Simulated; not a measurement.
Vertical ionisation energy (eV) of eight boron compounds: PBE beside CAM-B3LYP, computed with an electronic-structure code for isolated molecules in the bases named; differences from unrounded values. The eight are the first of their class met in an unordered collection, after screening for sound electronic states; none was chosen by its value. Functionals give these values as differences of separate SCF runs (ΔSCF), EOM-CCSD as a root; each molecule has one DFT geometry for both levels.

| molecule | basis | CAM-B3LYP |
|---|---|---|
| C₄H₄BF, SMILES FB1C=CC=C1 | def2-TZVPD | 8.97 |
| C₄H₆BF, SMILES C#CB(F)CC | def2-TZVPD | 10.71 |
| C₂H₃BO₃, SMILES O=C1COB1O | def2-TZVPD | 9.76 |
| C3H7BFN, SMILES C=CB(F)NC | def2-SVPD | 9.49 |
| C4H4BN, SMILES C#CB(N)C#C | def2-TZVPD | 10.03 |
| C3H8BFO, SMILES C(C)B(F)CO | def2-SVPD | 10.24 |
| C₂H₄BFO₂, SMILES O[C@@H]1COB1F | def2-SVPD | 10.65 |
| CH4BClOS, SMILES ClB(OC)S | def2-SVPD | 10.37 |

Problem. Estimate the PBE values and say how PBE differs from CAM-B3LYP over the set. (An estimate is asked for; the answer gives what the named calculation found.)

Solution. 
| molecule | PBE | difference |
|---|---|---|
| C₄H₄BF, SMILES FB1C=CC=C1 | 8.91 | -0.06 |
| C₄H₆BF, SMILES C#CB(F)CC | 10.13 | -0.58 |
| C₂H₃BO₃, SMILES O=C1COB1O | 9.33 | -0.44 |
| C3H7BFN, SMILES C=CB(F)NC | 9.04 | -0.45 |
| C4H4BN, SMILES C#CB(N)C#C | 9.39 | -0.64 |
| C3H8BFO, SMILES C(C)B(F)CO | 9.39 | -0.85 |
| C₂H₄BFO₂, SMILES O[C@@H]1COB1F | 10.10 | -0.55 |
| CH4BClOS, SMILES ClB(OC)S | 10.01 | -0.36 |
PBE lies below CAM-B3LYP in 8 and above it in 0 of the eight; the mean signed difference is -0.49 and the largest -0.85 eV.
